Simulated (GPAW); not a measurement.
# Settings that the conductance of butane-1,4-dithiol between two Au chains needs, part 4 of 5

Aim: the cheapest settings that leave the conductance of butane-1,4-dithiol between two Au chains unchanged.

GPAW 26.7.0; GPAW LCAO, PAW setups; Landauer transmission from Green's functions with principal layers (ASE), zero bias.

So far, conductance (G₀): step 2 (the reference run) 0.339; step 10 (k-points along the lead 11, n lead 4, period 10.4 Å) 0.338; step 12 (k-points along the lead 2) 0.371; step 13 (k-points along the lead 4) 0.383; step 14 (k-points along the lead 8) 0.333.

### Step 17. Varying the width of the vacuum box

The images of the wire across the vacuum must not overlap or polarise each other.

This step: GPAW LCAO, PAW setups; Landauer transmission from Green's functions with principal layers (ASE), zero bias (GPAW 26.7.0).

The cell differs from the one that the last finished run ended in (a 10.635 → 6.635 Å, b 9.259 → 5.259 Å).

run.py

```python
import json
import numpy as np
from ase import Atoms
from ase.transport.calculators import TransportCalculator
from gpaw import GPAW, FermiDirac
from gpaw.lcao.tools import get_lcao_hamiltonian
from scipy.linalg import eigh

# The junction with lead layers at both ends, along the third cell vector
device = Atoms(
    ['Au', 'Au', 'Au', 'Au', 'Au', 'S', 'H', 'C', 'H', 'H', 'C', 'H', 'H', 'C', 'H', 'H', 'C', 'H', 'S', 'Au', 'Au', 'Au', 'Au', 'Au'],
    positions=[
        [3.31745, 2.62935, 1.30000],
        [3.31745, 2.62935, 3.90000],
        [3.31745, 2.62935, 6.50000],
        [3.31745, 2.62935, 9.10000],
        [3.31745, 2.62935, 11.70000],
        [2.30101, 1.90718, 13.69194],
        [1.98386, 3.70307, 15.25077],
        [2.13891, 2.62417, 15.35172],
        [4.27102, 2.75775, 15.69905],
        [1.25001, 2.19628, 15.82608],
        [3.38369, 2.33342, 16.18574],
        [3.53962, 1.25001, 16.26481],
        [3.09530, 4.00869, 17.51381],
        [3.25123, 2.92528, 17.59288],
        [5.38491, 3.06241, 17.95255],
        [2.36390, 2.50096, 18.07957],
        [4.49601, 2.63453, 18.42690],
        [4.65105, 1.55563, 18.52785],
        [4.33390, 3.35152, 20.08669],
        [3.31745, 2.62935, 22.07862],
        [3.31745, 2.62935, 24.67862],
        [3.31745, 2.62935, 27.27862],
        [3.31745, 2.62935, 29.87862],
        [3.31745, 2.62935, 32.47862]],
    cell=[[6.63491, 0.0, 0.0], [0.0, 5.25869, 0.0], [0.0, 0.0, 33.77862]],
    pbc=True)

# One principal layer of the lead: the first 3 atoms of the device
lead = Atoms(
    ['Au', 'Au', 'Au'],
    positions=[
        [3.31745, 2.62935, 1.30000],
        [3.31745, 2.62935, 3.90000],
        [3.31745, 2.62935, 6.50000]],
    cell=[[6.63491, 0.0, 0.0], [0.0, 5.25869, 0.0], [0.0, 0.0, 7.8]],
    pbc=True)

settings = dict(mode='lcao', basis='szp(dzp)', xc='LDA', h=0.2,
                occupations=FermiDirac(0.1), maxiter=250,
                mixer=dict(beta=0.1, nmaxold=8, weight=100.0),
                convergence=dict(density=0.0001))
energies = np.arange(-2, 2 + 1e-9, 0.05)
eta = 0.0001
n1, n2 = 1, 1
# k and -k transmit alike, so half of the mesh across the current serves
mesh = [(i, j) for i in range(n1) for j in range(n2) if (i, j) <= (-i % n1, -j % n2)]
weights = np.array([1 if (i, j) == (-i % n1, -j % n2) else 2 for i, j in mesh]) / (n1 * n2)

# [... helper functions left out ...]
fermi_lead = ground_state(lead, (1, 1, 15), 'lead.txt')
fermi_device = ground_state(device, (1, 1, 3), 'device.txt')
# [... loop over the mesh left out, but for ...]
        # Shift the lead onto the potential of the device's first layer
        shift = ((H[:, 0, 0] - H0[:, 0, 0]) / S0[0, 0]).real.mean()
# [...]
kT = 8.617333e-5 * 500
bias = [0.1, 0.2, 0.5, 1.0, 1.5, 2.0]
# [... integrals and printing left out ...]
```

On the command line:

```sh
OMP_NUM_THREADS=1 OPENBLAS_NUM_THREADS=2 python run.py
```

Log:

```text
basis functions: device 176, principal layer 27
Fermi level: lead -3.5298 eV, device -3.0814 eV; lead shifted by -0.0199 eV
largest coupling past the next layer 2.29e-07 eV, largest misfit of the first layer 0.064 eV
  E-E_F (eV)   T (one spin)  [channel counts left out]
    -2.000    3.1689e-02
    -1.950    2.8036e-02
    -1.900    2.6196e-02
    -1.850    2.5142e-02
    -1.800    3.5556e-02
    -1.750    4.3543e-01
    -1.700    4.2155e-03
    -1.650    1.5564e-03
    -1.600    1.2395e-03
    -1.550    1.0915e-03
    -1.500    9.8305e-04
    -1.450    9.0020e-04
    -1.400    8.4649e-04
    -1.350    8.3568e-04
    -1.300    2.3630e-02
    -1.250    9.5988e-02
[...]
1.650    2.9014e-05
     1.700    2.8199e-05
     1.750    2.7538e-05
     1.800    2.7019e-05
     1.850    2.6631e-05
     1.900    2.6365e-05
     1.950    2.6213e-05
     2.000    2.6172e-05
conductance at 500 K: 0.32244 G0 a cell; thermopower 129.4 uV/K
current from the zero-bias T(E) at 0.1 V: 2.5574 uA
current from the zero-bias T(E) at 0.2 V: 5.3982 uA
current from the zero-bias T(E) at 0.5 V: 14.151 uA
current from the zero-bias T(E) at 1.0 V: 19.578 uA
current from the zero-bias T(E) at 1.5 V: 20.703 uA
current from the zero-bias T(E) at 2.0 V: 22.138 uA
```

Run time: 41 s. Hardware: 2 threads of Intel Xeon Platinum 8559C (Emerald Rapids), shared host; peak memory 0.71 GiB.

This step gave:

- conductance: 0.3224 G₀
- largest misfit of the first principal layer: 0.06394 eV
- shift that aligns the lead: -0.01994 eV
- transmission at the Fermi level (one spin): 0.2908

One spin. The transmission, zone mean by energy, zero at the Fermi level:

```
energy (eV)  transmission, zone mean
     -2.000                   0.0317
     -1.800                   0.0356
     -1.750                    0.435
     -1.600                  0.00124
     -1.400                   8.5e-4
     -1.200                    0.106
     -1.000                    0.106
     -0.800                   0.0583
     -0.600                   0.0468
     -0.400                    0.154
     -0.200                    0.899
     -0.100                    0.975
      0.000                    0.291
      0.200                  0.00303
      0.400                   6.2e-4
      0.600                   2.4e-4
      0.800                   1.2e-4
      1.000                   7.0e-5
      1.200                   4.8e-5
      1.400                   3.6e-5
      1.600                   3.0e-5
      1.800                   2.7e-5
      2.000                   2.6e-5
```

Not self-consistent under bias; the bias window is split evenly. Current through one cell, from the zero-bias transmission against bias:

```
bias (V)  current through one cell, from the zero-bias transmission (μA)
   0.100                                                            2.56
   0.200                                                            5.40
   0.500                                                            14.2
   1.000                                                            19.6
   1.500                                                            20.7
   2.000                                                            22.1
```

The conductance, 0.322 G₀, lies 4.9 % below that of the base run.

### Step 18. Varying the width of the vacuum box

The cell differs from the one that the last finished run ended in (a 6.635 → 7.635 Å, b 5.259 → 6.259 Å).

run.py

```python
import json
import numpy as np
from ase import Atoms
from ase.transport.calculators import TransportCalculator
from gpaw import GPAW, FermiDirac
from gpaw.lcao.tools import get_lcao_hamiltonian
from scipy.linalg import eigh

# The junction with lead layers at both ends, along the third cell vector
device = Atoms(
    ['Au', 'Au', 'Au', 'Au', 'Au', 'S', 'H', 'C', 'H', 'H', 'C', 'H', 'H', 'C', 'H', 'H', 'C', 'H', 'S', 'Au', 'Au', 'Au', 'Au', 'Au'],
    positions=[
        [3.81745, 3.12935, 1.30000],
        [3.81745, 3.12935, 3.90000],
        [3.81745, 3.12935, 6.50000],
        [3.81745, 3.12935, 9.10000],
        [3.81745, 3.12935, 11.70000],
        [2.80101, 2.40718, 13.69194],
        [2.48386, 4.20307, 15.25077],
        [2.63891, 3.12417, 15.35172],
        [4.77102, 3.25775, 15.69905],
        [1.75001, 2.69628, 15.82608],
        [3.88369, 2.83342, 16.18574],
        [4.03962, 1.75001, 16.26481],
        [3.59530, 4.50869, 17.51381],
        [3.75123, 3.42528, 17.59288],
        [5.88491, 3.56241, 17.95255],
        [2.86390, 3.00096, 18.07957],
        [4.99601, 3.13453, 18.42690],
        [5.15105, 2.05563, 18.52785],
        [4.83390, 3.85152, 20.08669],
        [3.81745, 3.12935, 22.07862],
        [3.81745, 3.12935, 24.67862],
        [3.81745, 3.12935, 27.27862],
        [3.81745, 3.12935, 29.87862],
        [3.81745, 3.12935, 32.47862]],
    cell=[[7.63491, 0.0, 0.0], [0.0, 6.25869, 0.0], [0.0, 0.0, 33.77862]],
    pbc=True)

# One principal layer of the lead: the first 3 atoms of the device
lead = Atoms(
    ['Au', 'Au', 'Au'],
    positions=[
        [3.81745, 3.12935, 1.30000],
        [3.81745, 3.12935, 3.90000],
        [3.81745, 3.12935, 6.50000]],
    cell=[[7.63491, 0.0, 0.0], [0.0, 6.25869, 0.0], [0.0, 0.0, 7.8]],
    pbc=True)

settings = dict(mode='lcao', basis='szp(dzp)', xc='LDA', h=0.2,
                occupations=FermiDirac(0.1), maxiter=250,
                mixer=dict(beta=0.1, nmaxold=8, weight=100.0),
                convergence=dict(density=0.0001))
energies = np.arange(-2, 2 + 1e-9, 0.05)
eta = 0.0001
n1, n2 = 1, 1
# k and -k transmit alike, so half of the mesh across the current serves
mesh = [(i, j) for i in range(n1) for j in range(n2) if (i, j) <= (-i % n1, -j % n2)]
weights = np.array([1 if (i, j) == (-i % n1, -j % n2) else 2 for i, j in mesh]) / (n1 * n2)

# [... helper functions left out ...]
fermi_lead = ground_state(lead, (1, 1, 15), 'lead.txt')
fermi_device = ground_state(device, (1, 1, 3), 'device.txt')
# [... loop over the mesh left out, but for ...]
        # Shift the lead onto the potential of the device's first layer
        shift = ((H[:, 0, 0] - H0[:, 0, 0]) / S0[0, 0]).real.mean()
# [...]
kT = 8.617333e-5 * 500
bias = [0.1, 0.2, 0.5, 1.0, 1.5, 2.0]
# [... integrals and printing left out ...]
```

Log:

```text
basis functions: device 176, principal layer 27
Fermi level: lead -4.0848 eV, device -3.7089 eV; lead shifted by -0.0244 eV
largest coupling past the next layer 2.29e-07 eV, largest misfit of the first layer 0.075 eV
  E-E_F (eV)   T (one spin)  channels
    -2.000    3.3217e-02    3.0000
    -1.950    2.8523e-02    3.0000
    -1.900    2.5305e-02    3.0000
    -1.850    2.4956e-02    3.0000
    -1.800    1.0348e-01    3.0000
    -1.750    5.8020e-02    3.0000
    -1.700    4.3771e-03    3.0000
    -1.650    2.4896e-03    3.0000
    -1.600    1.9414e-03    3.0000
    -1.550    1.6183e-03    3.0000
    -1.500    1.3755e-03    3.0000
    -1.450    1.1787e-03    3.0000
    -1.400    1.0242e-03    3.0000
    -1.350    9.4435e-04    3.0000
    -1.300    1.1176e-03    3.0000
    -1.250    9.7807e-02    4.0000
[...]
1.650    1.2278e-04    1.0000
     1.700    1.2180e-04    1.0000
     1.750    1.2115e-04    1.0000
     1.800    1.2083e-04    1.0000
     1.850    1.2082e-04    1.0000
     1.900    1.2109e-04    1.0000
     1.950    1.2165e-04    1.0000
     2.000    1.2248e-04    1.0000
conductance at 500 K: 0.33687 G0 a cell; thermopower 129.8 uV/K
current from the zero-bias T(E) at 0.1 V: 2.6696 uA
current from the zero-bias T(E) at 0.2 V: 5.6068 uA
current from the zero-bias T(E) at 0.5 V: 14.515 uA
current from the zero-bias T(E) at 1.0 V: 20.127 uA
current from the zero-bias T(E) at 1.5 V: 21.247 uA
current from the zero-bias T(E) at 2.0 V: 22.645 uA
```

The job ended after 45 s (2 threads; peak memory 0.86 GiB).

This step gave:

- conductance: 0.3369 G₀
- largest misfit of the first principal layer: 0.07460 eV
- shift that aligns the lead: -0.02437 eV
- transmission at the Fermi level (one spin): 0.2548

One spin. Transmission, zone mean against energy, zero at the Fermi level:

```
energy (eV)  transmission, zone mean
      -2.00                   0.0332
      -1.85                   0.0250
      -1.80                    0.103
      -1.70                  0.00438
      -1.60                  0.00194
      -1.45                  0.00118
      -1.30                  0.00112
      -1.20                    0.147
      -1.15                    0.118
      -1.05                    0.106
      -0.90                   0.0756
      -0.75                   0.0444
      -0.60                   0.0489
      -0.50                   0.0757
      -0.35                    0.251
      -0.20                    0.893
      -0.10                    0.955
      -0.05                    0.633
       0.00                    0.255
       0.05                   0.0385
       0.20                  0.00358
       0.35                  0.00118
       0.50                   6.0e-4
       0.60                   4.3e-4
       0.75                   2.9e-4
       0.90                   2.2e-4
       1.05                   1.8e-4
       1.15                   1.6e-4
       1.30                   1.4e-4
       1.45                   1.3e-4
       1.60                   1.2e-4
       1.70                   1.2e-4
       1.85                   1.2e-4
       2.00                   1.2e-4
```

Crossings of the lead's bands, unfolded to its shortest repeat. Open channels, zone mean against energy, zero at the Fermi level:

energy (eV), open channels, zone mean and a bar from the least value:
```
    -2.00       3.00 ############
    -1.85       3.00 ############
    -1.70       3.00 ############
    -1.60       3.00 ############
    -1.45       3.00 ############
    -1.30       3.00 ############
    -1.15       6.00 ##############################
    -1.05       6.00 ##############################
    -0.90       6.00 ##############################
    -0.75       6.00 ##############################
    -0.60       4.00 ##################
    -0.50       4.00 ##################
    -0.35       4.00 ##################
    -0.20       3.00 ############
    -0.05       1.00 
     0.00       1.00 
     0.05       1.00 
     0.20       1.00 
     0.35       1.00 
     0.50       1.00 
     0.60       1.00 
     0.75       1.00 
     0.90       1.00 
     1.05       1.00 
     1.15       1.00 
     1.30       1.00 
     1.45       1.00 
     1.60       1.00 
     1.70       1.00 
     1.85       1.00 
     2.00       1.00
```

Not self-consistent under bias; the bias window is split evenly. Current through one cell, from the zero-bias transmission against bias:

```
bias (V)  current through one cell, from the zero-bias transmission (μA)
   0.100                                                            2.67
   0.200                                                            5.61
   0.500                                                            14.5
   1.000                                                            20.1
   1.500                                                            21.2
   2.000                                                            22.6
```

The conductance, 0.337 G₀, lies 0.6 % below that of the base run.

### Step 19. Width of the vacuum box

The cell differs from the one that the last finished run ended in (a 7.635 → 9.135 Å, b 6.259 → 7.759 Å).

run.py

```python
import json
import numpy as np
from ase import Atoms
from ase.transport.calculators import TransportCalculator
from gpaw import GPAW, FermiDirac
from gpaw.lcao.tools import get_lcao_hamiltonian
from scipy.linalg import eigh

# The junction with lead layers at both ends, along the third cell vector
device = Atoms(
    ['Au', 'Au', 'Au', 'Au', 'Au', 'S', 'H', 'C', 'H', 'H', 'C', 'H', 'H', 'C', 'H', 'H', 'C', 'H', 'S', 'Au', 'Au', 'Au', 'Au', 'Au'],
    positions=[
        [4.56745, 3.87935, 1.30000],
        [4.56745, 3.87935, 3.90000],
        [4.56745, 3.87935, 6.50000],
        [4.56745, 3.87935, 9.10000],
        [4.56745, 3.87935, 11.70000],
        [3.55101, 3.15718, 13.69194],
        [3.23386, 4.95307, 15.25077],
        [3.38891, 3.87417, 15.35172],
        [5.52102, 4.00775, 15.69905],
        [2.50001, 3.44628, 15.82608],
        [4.63369, 3.58342, 16.18574],
        [4.78962, 2.50001, 16.26481],
        [4.34530, 5.25869, 17.51381],
        [4.50123, 4.17528, 17.59288],
        [6.63491, 4.31241, 17.95255],
        [3.61390, 3.75096, 18.07957],
        [5.74601, 3.88453, 18.42690],
        [5.90105, 2.80563, 18.52785],
        [5.58390, 4.60152, 20.08669],
        [4.56745, 3.87935, 22.07862],
        [4.56745, 3.87935, 24.67862],
        [4.56745, 3.87935, 27.27862],
        [4.56745, 3.87935, 29.87862],
        [4.56745, 3.87935, 32.47862]],
    cell=[[9.13491, 0.0, 0.0], [0.0, 7.75869, 0.0], [0.0, 0.0, 33.77862]],
    pbc=True)

# One principal layer of the lead: the first 3 atoms of the device
lead = Atoms(
    ['Au', 'Au', 'Au'],
    positions=[
        [4.56745, 3.87935, 1.30000],
        [4.56745, 3.87935, 3.90000],
        [4.56745, 3.87935, 6.50000]],
    cell=[[9.13491, 0.0, 0.0], [0.0, 7.75869, 0.0], [0.0, 0.0, 7.8]],
    pbc=True)

settings = dict(mode='lcao', basis='szp(dzp)', xc='LDA', h=0.2,
                occupations=FermiDirac(0.1), maxiter=250,
                mixer=dict(beta=0.1, nmaxold=8, weight=100.0),
                convergence=dict(density=0.0001))
energies = np.arange(-2, 2 + 1e-9, 0.05)
eta = 0.0001
n1, n2 = 1, 1
# k and -k transmit alike, so half of the mesh across the current serves
mesh = [(i, j) for i in range(n1) for j in range(n2) if (i, j) <= (-i % n1, -j % n2)]
weights = np.array([1 if (i, j) == (-i % n1, -j % n2) else 2 for i, j in mesh]) / (n1 * n2)

# [... helper functions left out ...]
fermi_lead = ground_state(lead, (1, 1, 15), 'lead.txt')
fermi_device = ground_state(device, (1, 1, 3), 'device.txt')
# [... loop over the mesh left out, but for ...]
        # Shift the lead onto the potential of the device's first layer
        shift = ((H[:, 0, 0] - H0[:, 0, 0]) / S0[0, 0]).real.mean()
# [...]
kT = 8.617333e-5 * 500
bias = [0.1, 0.2, 0.5, 1.0, 1.5, 2.0]
# [... integrals and printing left out ...]
```

Log:

```text
basis functions: device 176, principal layer 27
Fermi level: lead -4.6792 eV, device -4.3490 eV; lead shifted by -0.0273 eV
largest coupling past the next layer 2.29e-07 eV, largest misfit of the first layer 0.080 eV
  E-E_F (eV)   T (one spin)  channels
    -2.000    3.3350e-02    3.0000
    -1.950    2.8637e-02    3.0000
    -1.900    2.5303e-02    3.0000
[...]
1.950    1.5362e-04    1.0000
     2.000    1.5466e-04    1.0000
conductance at 500 K: 0.34205 G0 a cell; thermopower 128.6 uV/K
current from the zero-bias T(E) at 0.1 V: 2.707 uA
current from the zero-bias T(E) at 0.2 V: 5.666 uA
current from the zero-bias T(E) at 0.5 V: 14.604 uA
current from the zero-bias T(E) at 1.0 V: 20.233 uA
current from the zero-bias T(E) at 1.5 V: 21.363 uA
current from the zero-bias T(E) at 2.0 V: 22.79 uA
```

It took 46 s on 2 threads; peak memory 1 GiB.

The conductance, 0.342 G₀, lies 0.9 % above that of the base run.

[end of part 4 of 5]

[Logs are printed without paths, hosts, clocks, repeated set-up lines and the standing remarks that a program may print on its own settings, such as how far it seeks lower states.]

[Hosts, paths, dates, database ids (printed as entryN), source tags and the programs' standing remarks are cut or masked in the printed files.]
